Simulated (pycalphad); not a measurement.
CALPHAD calculation (pycalphad, COST 507 light-alloy database (1999)), 1 atm. These are 1990s assessments: newer ones move some temperatures and phases. Amounts are mole fractions of atoms.

Compare equilibrium and Scheil-Gulliver solidification of Al-3.24Zn-39.12Sn (wt.%).

Both start at the liquidus, 875 K. In full equilibrium the last liquid goes at 488 K (range 387 K), and at 480 K the alloy holds fcc + bct (Sn). With no diffusion in the solid (Scheil-Gulliver, steps of 2 K) the liquid lasts to an invariant point at 471 K (range 404 K), where the last 0.08 of it freezes; the solid then holds fcc 0.86, bct (Sn) 0.13, hcp (Zn) 0.01.

| last step ahead of the change, T (K) | liquid left there | liquid composition there (wt.%) | solids forming below it |
|---|---|---|---|
| 875 | 1.00 | 3.2 Zn, 39.1 Sn | fcc |
| 483 | 0.14 | 4.7 Zn, 95.0 Sn | bct (Sn) + fcc |
| 471 | 0.08 | 7.9 Zn, 91.8 Sn | bct (Sn) + fcc + hcp (Zn) |
Solids once formed stay as they are in this model, so peritectic reactions do not proceed; the changes are located to one step.
